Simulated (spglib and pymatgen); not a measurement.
Film: NaTl, Fd-3m, origin choice 1 (No. 227), a = b = c = 7.4787 Å, α = β = γ = 90.00°.

Substrate: GaN, P6₃mc (No. 186), a = b = 3.1889 Å, c = 5.1924 Å, α = β = 90.00°, γ = 120.00°; face (001).

**Question.** Find a small coincidence cell for low-index faces of NaTl on GaN (001), and its misfit.

**Answer.** This is not unique; one that fits is lattice matching after Zur and McGill, cells up to 250 Å², about 3 % in length and 1 % in angle, strain as put on the film; geometry alone, chemistry at the interface ignored.

```json
[
 {"film face": "(001)", "film meshes": "none", "substrate meshes": "–", "area (Å²)": "–", "side 1 (Å)": "–", "side 2 (Å)": "–", "angle (°)": "–", "strain 1 (%)": "–", "strain 2 (%)": "–"},
 {"film face": "(110)", "film meshes": "none", "substrate meshes": "–", "area (Å²)": "–", "side 1 (Å)": "–", "side 2 (Å)": "–", "angle (°)": "–", "strain 1 (%)": "–", "strain 2 (%)": "–"},
 {"film face": "(111)", "film meshes": "7", "substrate meshes": "19", "area (Å²)": "167.3", "side 1 (Å)": "13.90", "side 2 (Å)": "13.90", "angle (°)": "60.0", "strain 1 (%)": "-0.7", "strain 2 (%)": "-0.7"},
 {"film face": "(211)", "film meshes": "none", "substrate meshes": "–", "area (Å²)": "–", "side 1 (Å)": "–", "side 2 (Å)": "–", "angle (°)": "–", "strain 1 (%)": "–", "strain 2 (%)": "–"}
]
```

GaN: The structure is the DFT-relaxed one (GGA, GGA+U or r2SCAN) of Materials Project entry mp-804.

Coordinates from mp-1564 of the Materials Project (computed, not measured). By spglib and pymatgen, symprec 0.01 Å.
